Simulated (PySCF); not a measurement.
C2H6Ge, singlet, at a GFN2-xTB geometry; BHANDHLYP/6-31G, TDA in PySCF.

Here is a job for PySCF.
```python
from pyscf import gto, scf, dft, tdscf

mol = gto.M(
    atom='''
Ge    0.097775   -0.039805    0.519355
C     0.479801    1.414784   -0.849741
H    -0.456113    1.820344   -1.233720
H     1.035451    1.015806   -1.697481
H     1.052571    2.242458   -0.432725
C    -0.793600   -1.287033   -0.817083
H    -0.071476   -1.605559   -1.568704
H    -1.606898   -0.783166   -1.337906
H    -1.199531   -2.182630   -0.347892
''',
    basis='6-31g',
    charge=0,
    spin=0,
    verbose=4,
)

mf = dft.RKS(mol)
mf.xc = 'bhandhlyp'
mf.kernel()
td = mf.TDA()
td.nstates = 5
td.kernel(x0=td.get_init_guess(mf, 13), nstates=5)
td.analyze()
```

Output, abridged:

```
PySCF version 2.14.0

[INPUT] verbose = 4
[INPUT] num. atoms = 9
[INPUT] num. electrons = 50
[INPUT] charge = 0
[INPUT] spin (= nelec alpha-beta = 2S) = 0
[INPUT] symmetry False subgroup None
[INPUT] Mole.unit = angstrom
[INPUT] Symbol           X                Y                Z      unit          X                Y                Z       unit  Magmom
[INPUT]  1 Ge     0.097775000000  -0.039805000000   0.519355000000 AA    0.184767971829  -0.075220548388   0.981438711423 Bohr   0.0
[INPUT]  2 C      0.479801000000   1.414784000000  -0.849741000000 AA    0.906692484292   2.673554285417  -1.605777766814 Bohr   0.0
[INPUT]  3 H     -0.456113000000   1.820344000000  -1.233720000000 AA   -0.861928651854   3.439951612495  -2.331392914398 Bohr   0.0
[INPUT]  4 H      1.035451000000   1.015806000000  -1.697481000000 AA    1.956718805407   1.919595135690  -3.207774191653 Bohr   0.0
[INPUT]  5 H      1.052571000000   2.242458000000  -0.432725000000 AA    1.989070916660   4.237631465840  -0.817731737252 Bohr   0.0
[INPUT]  6 C     -0.793600000000  -1.287033000000  -0.817083000000 AA   -1.499686652455  -2.432139883277  -1.544063091038 Bohr   0.0
[INPUT]  7 H     -0.071476000000  -1.605559000000  -1.568704000000 AA   -0.135070064479  -3.034066786831  -2.964420930510 Bohr   0.0
[INPUT]  8 H     -1.606898000000  -0.783166000000  -1.337906000000 AA   -3.036597130111  -1.479969250071  -2.528275920412 Bohr   0.0
[INPUT]  9 H     -1.199531000000  -2.182630000000  -0.347892000000 AA   -2.266785067926  -4.124572931259  -0.657420600927 Bohr   0.0

nuclear repulsion = 171.16803058058
number of shells = 33
number of NR pGTOs = 158
number of NR cGTOs = 57
basis = 6-31g
ecp = {}

******** <class 'pyscf.dft.rks.RKS'> ********
method = RKS
initial guess = minao
damping factor = 0
level_shift factor = 0
DIIS = <class 'pyscf.scf.diis.CDIIS'>
diis_start_cycle = 1
diis_space = 8
diis_damp = 0
SCF conv_tol = 1e-09
SCF conv_tol_grad = None
SCF max_cycles = 50
direct_scf = True
direct_scf_tol = 1e-13
XC library pyscf.dft.libxc version 7.1.2
    S. Lehtola, C. Steigemann, M. J. T. Oliveira, and M. A. L. Marques,  SoftwareX 7, 1–5 (2018)
XC functionals = bhandhlyp
    A. D. Becke,  J. Chem. Phys. 98, 1372 (1993)
    Defined through Gaussian implementation.
radial grids:
    Treutler-Ahlrichs [JCP 102, 346 (1995); DOI:10.1063/1.469408] (M4) radial grids

becke partition: Becke, JCP 88, 2547 (1988); DOI:10.1063/1.454033
pruning grids: <function nwchem_prune>
grids dens level: 3
symmetrized grids: False
atomic radii adjust function: <function treutler_atomic_radii_adjust>
small_rho_cutoff = 0
Set gradient conv threshold to 3.16228e-05
Initial guess from minao.
tot grids = 107728
init E= -2155.60688681155
  HOMO = -0.231900944143851  LUMO = -0.0986495699384933  gap/eV = 3.62595
cycle= 1 E= -2156.32036498852  delta_E= -0.713  |g|= 0.348  |ddm|= 2.47
  HOMO = -0.237239301155613  LUMO = -0.0499674546340767  gap/eV = 5.09593
cycle= 2 E= -2156.32777056876  delta_E= -0.00741  |g|= 0.306  |ddm|= 0.611
  HOMO = -0.253161150021173  LUMO = -0.0504610517203656  gap/eV = 5.51575
cycle= 3 E= -2156.35430662648  delta_E= -0.0265  |g|= 0.02  |ddm|= 0.291
  HOMO = -0.252581644947617  LUMO = -0.0498221846836886  gap/eV = 5.51737
cycle= 4 E= -2156.35441018703  delta_E= -0.000104  |g|= 0.00936  |ddm|= 0.033
  HOMO = -0.252081009769081  LUMO = -0.0493491954253469  gap/eV = 5.51661
cycle= 5 E= -2156.35441929537  delta_E= -9.11e-06  |g|= 0.000825  |ddm|= 0.00905
  HOMO = -0.252093934253743  LUMO = -0.0494025621519998  gap/eV = 5.51551
cycle= 6 E= -2156.35441962566  delta_E= -3.3e-07  |g|= 0.000101  |ddm|= 0.00244
  HOMO = -0.252094324037636  LUMO = -0.0494041968125001  gap/eV = 5.51548
cycle= 7 E= -2156.35441963391  delta_E= -8.25e-09  |g|= 1.75e-05  |ddm|= 0.000386
  HOMO = -0.252088626801749  LUMO = -0.0493991491372459  gap/eV = 5.51546
cycle= 8 E= -2156.35441963414  delta_E= -2.26e-10  |g|= 2.56e-06  |ddm|= 6.28e-05
  HOMO = -0.252089813455316  LUMO = -0.0494003786338042  gap/eV = 5.51546
Extra cycle  E= -2156.35441963415  delta_E= -1.77e-11  |g|= 1.54e-06  |ddm|= 7.49e-06
converged SCF energy = -2156.35441963415

******** <class 'pyscf.tdscf.rks.TDA'> for <class 'pyscf.dft.rks.RKS'> ********
nstates = 5 singlet
deg_eia_thresh = 1.000e-03
wfnsym = None
conv_tol = 1e-05
eigh lindep = 1e-12
eigh level_shift = 0
eigh max_cycle = 100

Excitation energies (eV)
[2.6620263  4.37040043 6.74482908 7.20812295 8.11428934]

** Singlet excitation energies and oscillator strengths **
Excited State   1:      2.66203 eV    465.75 nm  f=0.0396
      25 -> 26       -0.70274
Excited State   2:      4.37040 eV    283.69 nm  f=0.0000
      24 -> 26        0.70456
Excited State   3:      6.74483 eV    183.82 nm  f=0.3761
      25 -> 27        0.69370
Excited State   4:      7.20812 eV    172.01 nm  f=0.1878
      25 -> 28        0.69704
Excited State   5:      8.11429 eV    152.80 nm  f=0.0001
      23 -> 26        0.70537

** Transition electric dipole moments (AU) **
state          X           Y           Z        Dip. S.      Osc.
  1        -0.6893      0.3284      0.1549      0.6069      0.0396
  2         0.0007     -0.0003      0.0039      0.0000      0.0000
  3         0.6509      1.3609     -0.0182      2.2760      0.3761
  4         0.1902     -0.0775      1.0105      1.0632      0.1878
  5         0.0036     -0.0014      0.0188      0.0004      0.0001

** Transition velocity dipole moments (imaginary part, AU) **
state          X           Y           Z        Dip. S.      Osc.
  1        -0.0386      0.0185      0.0087      0.0019      0.0130
  2        -0.0000      0.0000     -0.0002      0.0000      0.0000
  3         0.1079      0.2276     -0.0029      0.0634      0.1706
  4         0.0462     -0.0188      0.2456      0.0628      0.1581
  5         0.0008     -0.0003      0.0044      0.0000      0.0000

** Transition magnetic dipole moments (imaginary part, AU) **
state          X           Y           Z
  1         0.5663      1.1754     -0.0165
  2         0.1933     -0.0787      1.0266
  3         1.2540     -0.6148     -0.2832
  4         0.0028     -0.0011      0.0149
  5        -0.0407      0.0166     -0.2161
```
